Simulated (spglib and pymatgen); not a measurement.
**EuIn$_{2}$: a form to analyse**

A powder of EuIn₂ is hexagonal.

Simulated powder pattern, Cu Kα, λ = 1.54184 Å (kinematic, ideal powder, no thermal factors, no anomalous dispersion; the 18 strongest lines at most, above 1 %, up to 2θ = 90°):

| 2θ (°) | I/Imax (%) |
|---|---|
| 23.47 | 10.0 |
| 30.71 | 100 |
| 35.95 | 78 |
| 40.20 | 17 |
| 46.14 | 5.5 |
| 47.99 | 29 |
| 50.99 | 4.1 |
| 55.02 | 6.8 |
| 59.84 | 15 |
| 61.40 | 27 |
| 62.82 | 7.8 |
| 64.63 | 14 |
| 67.50 | 7.2 |
| 74.56 | 4.6 |
| 76.24 | 8.3 |
| 83.03 | 5.9 |
| 84.40 | 11 |
| 85.66 | 6.5 |

Assign Miller indices and find the cell.

Centring P, a = 4.9956 Å, b = 4.9956 Å, c = 7.8700 Å, α = 90.00°, β = 90.00°, γ = 120.00°. Lines: 23.47° (1 0 -1 1), 30.71° (1 0 -1 2), 35.95° (1 1 -2 0), 40.20° (1 0 -1 3), 46.14° (0004), 47.99° (2 0 -2 2), 50.99° (1 0 -1 4), 55.02° (2 0 -2 3), 59.84° (1 1 -2 4), 61.40° (2 1 -3 2), 62.82° (1 0 -1 5), 64.63° (3 0 -3 0), 67.50° (2 1 -3 3), 74.56° (2 0 -2 5), 76.24° (2 2 -4 0), 83.03° (3 0 -3 4), 84.40° (3 1 -4 2), 85.66° (2 1 -3 5). The structure behind the pattern has space group P6₃/mmc (No. 194); the lines alone need not fix it.

Structure: Materials Project mp-636316, relaxed with DFT. Worked out with spglib and pymatgen to 0.01 Å.
